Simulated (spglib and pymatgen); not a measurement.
This cell was written in a non-standard basis with a shifted origin.

```
CELL_PARAMETERS angstrom
      2.41391    -3.22076     1.36309
      9.54859     4.68863    -5.83121
     -0.22661     5.94251     1.19446
ATOMIC_POSITIONS crystal
  Ca 0.49670 0.95142 0.80882
  Ca 0.28538 0.66274 0.59750
  Ca 0.28538 0.16274 0.09750
  Ca 0.49670 0.45142 0.30882
  Ga 0.20603 0.74209 0.01815
  Ga 0.57605 0.37207 0.88817
  Ga 0.57605 0.87207 0.38817
  Ga 0.20603 0.24209 0.51815
```

Task: Find the space group, the conventional cell and the occupied Wyckoff positions.

Result: Orthorhombic, point group mmm, Pearson symbol oS8; the primitive cell holds 4 atoms. Sites, in one of the equivalent choices of origin:

Space group Cmcm (No. 63); a = 4.2495 Å, b = 11.3326 Å, c = 4.3282 Å, α = β = γ = 90.00°

| atom | site | symmetry | x | y | z |
|---|---|---|---|---|---|
| Ca | 4c | m2m | 0.0000 | 0.3557 | 0.2500 |
| Ga | 4c | m2m | 0.0000 | 0.0650 | 0.2500 |

Coordinates from mp-6914 of the Materials Project (computed, not measured). Analysis: spglib and pymatgen, 0.01 Å.
